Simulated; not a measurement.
# Bethe-Salpeter calculation for Na2CaMgP2O8 (P-3m1)

Wanted: the optical gap of Na2CaMgP2O8 (P-3m1), as against its quasiparticle gap.

Main program and level: unnamed code; G0W0 and the Bethe-Salpeter equation on LDA, plane waves, PAW.

## (1) Set-up

It takes space group P-3m1 (No. 164, trigonal). Conventional cell: a = 5.309 Å, b = 5.309 Å, c = 7.237 Å, α = 90.00°, β = 90.00°, γ = 120.00°. Na has 7 O at 2.06 to 2.66 Å nearest. Nearest to Ca lie 6 O at 2.30 Å. Mg has 6 O at 2.54 Å nearest. Nearest to P lie 4 O at 1.50 to 1.56 Å. O has 1 P at 1.50 Å and 1 Na at 2.06 Å nearest. Nearest to O lie 1 P at 1.56 Å and 1 Ca at 2.30 Å and 1 Mg at 2.54 Å and 2 Na at 2.66 Å. Farther neighbours and most contacts between anions are not listed.

Geometry: measured cell, ions relaxed with LDA. The runs that relaxed it are not among those shown. The default PAW set here is soft_2. Its files were made with PBE.

## (2) The shift of the conduction bands

G0W0 replaces the xc potential by the self-energy, built once from these orbitals. Only a window of levels is corrected, while the sums run over the empty bands that the input names.

This step: G0W0 on LDA, plane waves, PAW.

Contents of input.yaml:

```yaml
crystal:
  lattice:
    - [5.309, 0.0, 0.0]
    - [-2.6545, 4.5977288687, 0.0]
    - [0.0, 0.0, 7.237]
  atoms:
    - { symbol: Na, position: [0.3333333333, 0.6666666667, 0.7042996018] }
    - { symbol: Na, position: [0.6666666667, 0.3333333333, 0.2957003982] }
    - { symbol: Ca, position: [0.0, 0.0, 0.5] }
    - { symbol: Mg, position: [0.0, 0.0, 0.0] }
    - { symbol: P, position: [0.3333333333, 0.6666666667, 0.1970762484] }
    - { symbol: P, position: [0.6666666667, 0.3333333333, 0.8029237516] }
    - { symbol: O, position: [0.3333333333, 0.6666666667, -0.0106699007] }
    - { symbol: O, position: [0.6666666667, 0.3333333333, 1.0106699007] }
    - { symbol: O, position: [0.174395379, 0.825604621, 0.271664958] }
    - { symbol: O, position: [0.174395379, 0.3487907579, 0.271664958] }
    - { symbol: O, position: [0.6512092421, 0.825604621, 0.271664958] }
    - { symbol: O, position: [0.825604621, 0.174395379, 0.728335042] }
    - { symbol: O, position: [0.3487907579, 0.174395379, 0.728335042] }
    - { symbol: O, position: [0.825604621, 0.6512092421, 0.728335042] }
kpoints:
  mp_grid: { grid: [6, 6, 2] }
hamiltonian:
  xc: lda
scf:
  occupations: { method: fixed }
gw:
  n_empty_bands: 811
  ecut_chi: 160.0
  qp_bands: [v4, c4]
  qp_kpoints: band_edges
  screening: { model: contour_deformation }
```

The run is started by

```console
> dft run input.yaml --threads 3 --pin off --max-ram 92160MiB --backend cuda --events-out ev --progress --plain --runs-dir out --devices 1 --max-vram 13GiB  # rebuilt from the run's record
```

Numbers of over 12 decimals in the logs are rounded to 6 here.

Log:

```text
GPUs: using 1 of 1 available (devices: 1).
Engine: dft, x86_64-unknown-linux-gnu
Pseudopotentials: kind: paw
Pseudopotential: Na, paw, valence charge 9, recommended cutoff 420 eV (normal), Na.paw
Pseudopotential: Ca, paw, valence charge 10, recommended cutoff 420 eV (normal), Ca.paw
Pseudopotential: Mg, paw, valence charge 10, recommended cutoff 420 eV (normal), Mg.paw
Pseudopotential: P, paw, valence charge 5, recommended cutoff 420 eV (normal), P.paw
Pseudopotential: O, paw, valence charge 6, recommended cutoff 420 eV (normal), O.paw
Functional definition: SPW92
  exchange = slater_x
  correlation = pw_c
device memory: the entry about to start is reckoned to put 3.2 GiB on a device that reports 66.2 GiB free (of which the cap on the GPU budget leaves the run 13.0 GiB)
GPU FFT provider: cuFFT
GPU libraries: cuBLAS 13.8.2, cuFFT 12.4.0, cuSOLVER 12.3.4
Crystal: 14 atoms, lattice volume = 176.650 Å³
Basis set: ecut = 420 eV, 3439 PW (Γ)
Bands: 62, of which v1, the nominal top of the filled ones, is band 48 counted from 1 (47 counted from 0)
Symmetry: 12 space group operations
Space group: P-3m1 (ITA 164), of the structure as read, at distance tolerance 5.6e-5 Å
k-points: 14 of 72
Non-local potential: Na, projectors of the file, l = 0: 3, l = 1: 2, l = 2: 1
Non-local potential: Ca, projectors of the file, l = 0: 3, l = 1: 2, l = 2: 2
Non-local potential: Mg, projectors of the file, l = 0: 3, l = 1: 2, l = 2: 1
Non-local potential: P, projectors of the file, l = 0: 2, l = 1: 2, l = 2: 2
Non-local potential: O, projectors of the file, l = 0: 2, l = 1: 2, l = 2: 1
[...]
k-point 1: bands = [... 44 lower, 4.3046, 4.3120, 4.3120, 4.3396, 8.4520, 8.7163, 10.5366, 10.5366, ... 10 higher]
  k-point 2: bands = [... 44 lower, 4.1192, 4.1751, 4.2325, 4.3925, 7.7578, 9.9234, 10.5137, 10.8332, ... 10 higher]
  k-point 13: bands = [... 44 lower, 4.0215, 4.0286, 4.0286, 4.1003, 9.7086, 10.1246, 10.1246, 10.8679, ... 10 higher]
--- G₀W₀: contour deformation, 6 samples at zero and on the imaginary axis and 2 off it, 72 q-points, 811 empty bands' worth ---
  eigenvalues of the whole cell's RPA ε∞ on this k-mesh (on a slab, of 1 + 4πα/V) = 2.6877, 2.6877, 2.7566; static W/v taken at q = 0 is 0.365527
  gw.qp_kpoints: band_edges: 14 of 14 stored k-points solved, in 1 pass; an edge of the gap read off the rows below is read off those points alone
    ik  band        ε_KS         Σx   Σc(E_QP)       V_xc       Z   E_QP_lin       E_QP  E_QP is
     0    45      4.2921   -26.4826     4.2148   -20.9529  0.7754     2.9559     2.9773  root
     0    46      4.3519   -26.5967     4.2156   -21.0765  0.7754     3.0264     3.0473  root
     0    47      4.3538   -26.0217     4.1173   -20.5776  0.7727     3.0027     3.0269  root
     0    48      4.3538   -26.0217     4.1173   -20.5776  0.7727     3.0027     3.0269  root
     0    49      7.4214    -6.1159    -3.4082   -10.7645  0.8542     8.6734     8.6618  root
     0    50      9.7488    -7.2970    -3.9728   -12.9512  0.8328    11.4611    11.4302  root
     0    51     10.6869    -7.1082    -4.6544   -14.0416  0.8308    13.0332    12.9659  root
     0    52     10.6869    -7.1082    -4.6544   -14.0416  0.8308    13.0332    12.9659  root
[...]
13    49      9.7086    -7.9073    -3.7816   -13.1972  0.8255    11.2424    11.2168  root
    13    50     10.1246    -6.1051    -3.8228   -11.5556  0.8418    11.7808    11.7523  root
    13    51     10.1246    -6.1051    -3.8228   -11.5556  0.8418    11.7808    11.7523  root
    13    52     10.8679    -6.7255    -4.5152   -13.3033  0.8312    12.9863    12.9305  root
[key lines of the parts left out:]
SCF converged after 8 iterations
Free energy (F): -12515.264751 eV
Fermi energy:    4.392538 eV
```

Wall time 2.1 min (1 × NVIDIA H100 80GB HBM3 (shared by 6 runs) with 3 threads of AMD EPYC 7R13 (Zen 3), shared host); peak memory 3.5 GiB.

In the SCF lines HF is the Harris–Foulkes energy and dr2 the Hartree energy of the density residual, in eV; the loop may stop once dr2 is under the threshold and the program's other checks hold. Hψ counts applications of the Hamiltonian.

This step gave:

```yaml
bands_summed: 859
rpa_eps_infinity_on_this_mesh_eigenvalues: 2.688, 2.688, 2.757
plane_waves_in_the_screening_matrix: 807
q_points_in_the_mesh: 72
g0w0_gap_on_the_mesh: 5.586 eV
k_of_the_valence_top: 0, 0.1667, 0
k_of_the_conduction_bottom: 0, 0, 0
starting_gap_on_the_mesh: 3.029 eV
z_at_the_valence_top: 0.7730
z_at_the_conduction_bottom: 0.8542
least_direct_g0w0_gap_on_the_computed_points: 5.614 eV
```

The gap on the mesh goes from 3.03 eV to 5.59 eV, a correction of +2.56 eV. Between the two edge states, bare exchange in place of the xc potential would open the gap by 10.12 eV, and correlation takes back 7.56 eV.

The least gap on the mesh changes by +2.557 eV and the levels at the start's least direct gap part by 2.567 eV; the latter is taken as a rigid shift (scissors) of the empty bands in the next step.

## (3) The Bethe-Salpeter equation

Optical absorption needs the electron-hole interaction, solved here in a basis of vertical transitions on the mesh. The screening is rebuilt for this mesh, statically, with 287 empty bands and 150 eV, which need not match the G0W0 run that gave the shift.

This step: Bethe-Salpeter equation with static RPA screening on LDA, plane waves, PAW.

Changes to input.yaml since step 2:

```diff
@@ -21,3 +21,3 @@
 kpoints:
-  mp_grid: { grid: [6, 6, 2] }
+  mp_grid: { grid: [6, 6, 4] }
 hamiltonian:
@@ -27,6 +27,14 @@
 gw:
-  n_empty_bands: 811
-  ecut_chi: 160.0
-  qp_bands: [v4, c4]
-  qp_kpoints: band_edges
-  screening: { model: contour_deformation }
+  n_empty_bands: 287
+  ecut_chi: 150
+  qp_bands: [v1, c1]
+  qp_kpoints: []
+  bse:
+    transition_bands: [v7, c8]
+    qp_source: scissors
+    spin: both
+    broadening: 0.15
+    e_max: 12
+    de: 0.1
+    n_excitons: 12
+    scissors: 2.567
```

Log:

```text
GPUs: using 1 of 1 available (devices: 1).
[...]
GPU FFT provider: cuFFT
GPU libraries: cuBLAS 13.8.2, cuFFT 12.4.0, cuSOLVER 12.3.4
Crystal: 14 atoms, lattice volume = 176.650 Å³
Basis set: ecut = 420 eV, 3439 PW (Γ)
Bands: 62, of which v1, the nominal top of the filled ones, is band 48 counted from 1 (47 counted from 0)
Symmetry: 12 space group operations
[...]
k-points: 24 of 144
[...]
GPU buffer pool allocated for 64800 grid points (all kernels)
[...]
SCF iter   1: F=—  HF=-12515.358535 eV  |F-HF|=—  |Δ(HF+E_count)|=         —  Δρ=1.39e-2  dr2=2.96e-1  ethr=1.77e-3  ⟨swp⟩=5.4  Hψ=5795  notcnv=0  defer=283
[...]
SCF iter   8: F=-12515.265073 eV  HF=-12515.265073 eV  |F-HF|=2.54e-9  |Δ(HF+E_count)|=   2.33e-8  Δρ=2.93e-6  dr2=1.70e-8  ethr=1.04e-10  ⟨swp⟩=21.5  Hψ=11304  notcnv=0
SCF 1 converged in 8 iterations: F = -12515.265073 eV  dr2 = 1.70e-8
[...]
NSCF: frozen V_eff on 24 k-points, pencils in batches of 32, up to order 248
[...]
NSCF: frozen V_eff on 24 k-points
G₀W₀ screening: q 1/24
[... further progress lines ...]
BSE kernel: spin channel 1/2
BSE solve: spin channel 1/2
BSE kernel: spin channel 2/2
BSE solve: spin channel 2/2
SCF converged after 8 iterations
Free energy (F): -12515.265073 eV
[...]
Internal energy: -12515.265073 eV  (E = F + TS)
E sigma→0 (E₀):  -12515.265073 eV
Fermi energy:    4.392509 eV
[...]
--- Band table (eV; the first three rows and the last of 24) ---
  k-point 0: bands = [... 44 lower, 4.2920, 4.3518, 4.3537, 4.3537, 7.4214, 9.7488, 10.6868, 10.6868, ... 10 higher]
  k-point 1: bands = [... 44 lower, 4.2974, 4.3326, 4.3326, 4.3463, 7.7740, 9.3967, 10.6096, 10.6096, ... 10 higher]
  k-point 2: bands = [... 44 lower, 4.3045, 4.3120, 4.3120, 4.3395, 8.4520, 8.7163, 10.5365, 10.5365, ... 10 higher]
  k-point 23: bands = [... 44 lower, 4.0214, 4.0286, 4.0286, 4.1004, 9.7086, 10.1246, 10.1246, 10.8678, ... 10 higher]
--- G₀W₀: static screening alone, 144 q-points, 287 empty bands' worth ---
[...]
bands read: the sum over 335 bands ends inside a degenerate multiplet in 2 slots, whose members it reads at an even weight; the widest, k=0: bands 335 to 336 (counted from 1) at 1/2 each
  no quasiparticle row is asked (gw.qp_kpoints: []): no self-energy is formed
--- BSE, the full Hamiltonian: transition bands 42..56 (1-based), QP source scissors Δ = 2.5670 eV, η = 0.1500 eV ---
  direct gap over the transition bands E_g = 5.6347 eV
  independent-particle ε₂ (isotropic): the first peak in photon energy that reaches 0.5 of the largest value on the photon grid stands at 10.2000 eV
  singlet: D = 8184 transitions (at most N_k N_v N_c = 144·8·9), matrices of 89.85 MB by symmetry, their asymmetry as assembled 1.52e-13
    solver: dense (8184 poles)
    ε₂ (isotropic): the first peak in photon energy that reaches 0.5 of the largest value on the photon grid stands at 6.3000 eV
    lowest excitons Ω (binding E_g − Ω): Ω1 = 4.8651 eV (0.7696 eV) Ω2 = 4.8651 eV (0.7696 eV) Ω3 = 4.9097 eV (0.7250 eV)
  triplet (exchange-off; dark — its exciton energies are the physical product): D = 8184 transitions (at most N_k N_v N_c = 144·8·9), matrices of 89.85 MB by symmetry, their asymmetry as assembled 1.52e-13
    solver: dense (8184 poles)
[...]
```

The job ended after 86 s (1 × NVIDIA H100 80GB HBM3 (shared by 6 runs) with 3 threads; peak memory 3.9 GiB; 3.1 min of CPU time).

Numbers from this step:

```
RPA ε∞ on this mesh (eigenvalues)                              : 2.684, 2.684, 2.749
lowest singlet exciton                                         : 4.865 eV
binding of the lowest state below the direct gap               : 0.7696 eV
first strong exciton (over a fiftieth of the strongest listed) : 4.865 eV
direct gap of the transition levels                            : 5.635 eV
transitions in the window                                      : 8184
lowest triplet exciton                                         : 4.819 eV
triplet binding                                                : 0.8157 eV
```

The binding is 1.5 times the screened Coulomb term of one mesh cell (0.51 eV), so it is not shown settled.

The lowest singlet stands at 4.865 eV, 0.770 eV under the least direct gap on its mesh.

Singlet. Exciton lines, with heights relative to the strongest:

| position (eV) | lines merged | label | weight, relative |
| --- | --- | --- | --- |
| 4.865 | 2 | binding 0.770 eV | 100 |
| 4.910 | 1 | binding 0.725 eV | 0.0 |
| 4.981 | 1 | binding 0.654 eV | 0.0 |
| 5.081 | 2 | binding 0.554 eV | 0.0 |
| 5.324 | 2 | binding 0.311 eV | 11 |
| 5.329 | 1 | binding 0.306 eV | 0.0 |
| 5.417 | 1 | binding 0.217 eV | 0.0 |
| 5.434 | 2 | binding 0.200 eV | 0.0 |

Labels count from the least direct gap. A state built on deeper or higher bands can be bound though it lies near or above that gap.

The ε₂ has structure finer than the step of the table below, so its rows give means over 0.5 eV, whole bins alone (the curve runs from 0 to 12 eV). Peaks (eV: height): BSE xx=yy 6.30: 1.07, 7.50: 0.987, 8.90: 1.68; BSE zz 8.60: 1.27, 10.30: 0.770; no interaction, no local fields xx=yy 8.20: 0.687, 11.10: 1.97; no interaction, no local fields zz 9.80: 1.21, 11.30: 1.18.

Lorentzian half-width 0.15 eV; transition window only. Limits: finite bands, cutoff and mesh; exciton not shown settled in the k mesh. Table of ε₂ by photon energy; means over each step:

| photon energy (eV) | BSE xx=yy | BSE zz | no interaction, no local fields xx=yy | no interaction, no local fields zz |
| --- | --- | --- | --- | --- |
| 0.5 | 9.7e-4 | 4.9e-4 | 5.6e-4 | 3.2e-4 |
| 1.0 | 0.00201 | 9.9e-4 | 0.00114 | 6.6e-4 |
| 1.5 | 0.00318 | 0.00156 | 0.00177 | 0.00102 |
| 2.0 | 0.00459 | 0.00221 | 0.00248 | 0.00142 |
| 2.5 | 0.00639 | 0.00300 | 0.00331 | 0.00188 |
| 3.0 | 0.00892 | 0.00403 | 0.00432 | 0.00244 |
| 3.5 | 0.0129 | 0.00544 | 0.00563 | 0.00313 |
| 4.0 | 0.0209 | 0.00755 | 0.00743 | 0.00404 |
| 4.5 | 0.0606 | 0.0112 | 0.0101 | 0.00530 |
| 5.0 | 0.138 | 0.0199 | 0.0151 | 0.00727 |
| 5.5 | 0.168 | 0.0745 | 0.0328 | 0.0110 |
| 6.0 | 0.519 | 0.180 | 0.0815 | 0.0265 |
| 6.5 | 0.873 | 0.251 | 0.141 | 0.0664 |
| 7.0 | 0.634 | 0.236 | 0.327 | 0.135 |
| 7.5 | 0.867 | 0.457 | 0.527 | 0.206 |
| 8.0 | 0.569 | 0.516 | 0.580 | 0.219 |
| 8.5 | 0.924 | 0.940 | 0.529 | 0.309 |
| 9.0 | 1.35 | 0.778 | 0.592 | 0.348 |
| 9.5 | 1.12 | 0.564 | 0.478 | 0.699 |
| 10.0 | 1.03 | 0.574 | 1.03 | 1.08 |
| 10.5 | 0.715 | 0.684 | 1.35 | 0.645 |
| 11.0 | 0.316 | 0.394 | 1.88 | 0.904 |
| 11.5 | 0.165 | 0.146 | 1.32 | 0.903 |

## (4) Outcome

- direct gap of the transition levels: 5.635 eV
- lowest singlet exciton: 4.865 eV (not shown settled in the k mesh)
- binding of the lowest state below the direct gap: 0.770 eV (not shown settled in the k mesh)
- first strong exciton (over a fiftieth of the strongest listed): 4.865 eV (not shown settled in the k mesh)
- lowest triplet exciton: 4.819 eV (not shown settled in the k mesh)
- BSE settings: 6×6×4 mesh, bands v7 to c8, scissors 2.567 eV, screening to 150 eV, broadening 0.15 eV
- known limits: not at the basis limit; coarse k mesh

The lowest singlet lies at 4.865 eV, 0.770 eV below the direct gap of 5.635 eV and is bright. The lowest triplet lies 46 meV below the lowest singlet; electron-hole exchange lifts the singlet. Averaged over the axes and within the window, the tallest peak of ε₂ lies at 11.1 eV without the electron-hole interaction and at 8.9 eV with it (not always the same feature), and its height goes from 1.7 to 1.4; the share of the area under ε₂ that lies below the direct gap goes from 1 % (broadening alone) to 3 %. One cell of this mesh carries a screened Coulomb term of about 0.51 eV (Madelung constant of a cube times e² over ε∞ and the supercell's size, a rough estimate for this lattice), and the binding is 1.5 times that, so this mesh alone does not show it settled. A rigid shift treats all transitions alike. In the G0W0 table the openings from the upper filled bands to the empty bands at the same k run from +2.54 to +3.81 eV (median +2.99), where the shift is +2.57 eV, so peaks stand off by such differences. Screening is static and electronic alone, with no phonons, and the spectrum holds only transitions inside the band window. The 6×6×2 mesh is coarse for this cell (its supercell is 14 Å along the shortest edge). The RPA ε∞ on it, from the LDA start, is 2.69 and 2.76; such meshes misread the long-range screening, most where the gap is narrow.

[Paths, hosts, dates, memory and timing lines, banners, echoed tables and standing remarks are left out of the program output.]

[Logs are printed without paths, hosts, clocks, repeated set-up lines and the standing remarks that a program may print on its own settings, such as how far it seeks lower states.]

[Runs of the session that timed out or met a known fault of the program may be left out.]

[Cells called generated may have been cut or substituted from an entry of the Crystallography Open Database or the Materials Project.]

[Hosts, paths, dates, database ids (printed as entryN), source tags and the programs' standing remarks are cut or masked in the printed files.]
